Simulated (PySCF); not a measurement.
Mg(SeH)(OSiH3) (H₄MgOSeSi), SMILES [SeH][Mg][O][SiH3].

Coordinates come from a B3LYP-D3(BJ)/def2-SVP optimisation. The structure was generated by enumeration; whether it is a known compound was not checked. One conformer was computed; it need not be the lowest.

Level of theory: B3LYP-D3(BJ)/def2-SVP in PySCF.

Frequencies are harmonic and unscaled.

A small imaginary wavenumber (i) marks a very flat motion, where grid noise or a shallow saddle decides the sign.

Q: List the normal modes with their intensities. (The exact figures need the calculation; the answer reports its results.)

A: 
| mode | ν (cm⁻¹) | IR (km/mol) | Raman (Å⁴/amu) | depolarisation | moving atoms (share of kinetic energy) |
|---|---|---|---|---|---|
| 1 | 14i | 3.0 | 0.1 | 0.75 | H 99 % |
| 2 | 53 | 2.6 | 0.3 | 0.74 | Mg 34 %, O 29 %, Si 17 %, H 13 % |
| 3 | 53 | 1.6 | 0.3 | 0.75 | Mg 32 %, O 31 %, Si 17 %, H 12 % |
| 4 | 139 | 45.5 | 0.4 | 0.69 | Mg 46 %, O 45 % |
| 5 | 147 | 44.3 | 1.0 | 0.75 | Mg 52 %, O 42 % |
| 6 | 225 | 1.5 | 13.6 | 0.21 | Se 44 %, Si 33 %, O 13 % |
| 7 | 504 | 2.3 | 0.7 | 0.75 | H 95 % |
| 8 | 579 | 33.4 | 1.4 | 0.32 | Mg 71 %, Si 23 % |
| 9 | 740 | 65.1 | 8.8 | 0.75 | H 83 %, Si 9 % |
| 10 | 740 | 65.6 | 8.0 | 0.75 | H 83 %, Si 10 % |
| 11 | 964 | 89.8 | 27.6 | 0.75 | H 96 % |
| 12 | 965 | 90.2 | 28.3 | 0.75 | H 96 % |
| 13 | 1014 | 453.6 | 22.0 | 0.74 | H 88 %, Si 11 % |
| 14 | 1076 | 436.9 | 3.7 | 0.26 | O 76 %, Si 14 % |
| 15 | 2184 | 197.1 | 99.7 | 0.75 | H 96 % |
| 16 | 2185 | 196.4 | 99.5 | 0.75 | H 96 % |
| 17 | 2199 | 124.3 | 226.0 | 0.01 | H 99 % |
| 18 | 2387 | 16.5 | 147.5 | 0.31 | H 99 % |
